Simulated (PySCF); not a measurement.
Gas-phase reaction: Si₂O₂ + 2 O = 2 SiO₂

Method: PySCF energies plus ideal-gas RRHO corrections (1 bar). † marks an energy on the PBE0/def2-TZVP geometry and frequencies. MP2 and CCSD(T) freeze the core. Open shells (unrestricted): O (multiplicity 3, electronic degeneracy 9); the rest are closed-shell singlets. Spin-orbit splitting is ignored; it lowers the true energy and changes the entropy of O. Si₂O₂: computed as isolated molecules; such fragments, hydroxides, amides, oligomers or adducts are transient or little studied in the gas. MP2 isn't extrapolated to the basis-set limit; its ΔH°(298 K) is -628.8 kJ in def2-SVP and -717.6 kJ in def2-TZVPP. CCSD(T) isn't extrapolated to the basis-set limit; its ΔH°(298 K) is -513.5 kJ in def2-SVP and -591.1 kJ in def2-TZVPP. The harmonic model lacks anharmonicity and excited electronic states, which grow with temperature; levels with a mode under 35 cm⁻¹ are left out. Warning, large T1 diagnostic: SiO₂ (CCSD(T)/def2-SVP†).

ΔH° and ΔS° at 298 K: CCSD(T)/def2-SVP† -514 kJ, -131 J/K; M06-2X/def2-TZVP† -582 kJ, -131 J/K; MP2/def2-SVP† -629 kJ, -131 J/K; MP2/def2-TZVPP† -718 kJ, -131 J/K.

Problem. With the heat capacities included, give log10 K (1 bar) at 800, 1000, 1200, 1400, 2000 K from CCSD(T)/def2-SVP†, M06-2X/def2-TZVP†, MP2/def2-SVP†, MP2/def2-TZVPP†.

Solution. 
```tsv
T (K)	CCSD(T)/def2-SVP†	M06-2X/def2-TZVP†	MP2/def2-SVP†	MP2/def2-TZVPP†
800	26.5	30.9	34.0	39.8
1000	19.7	23.3	25.7	30.4
1200	15.2	18.2	20.2	24.1
1400	12.0	14.5	16.3	19.6
2000	6.1	7.9	9.1	11.5
```
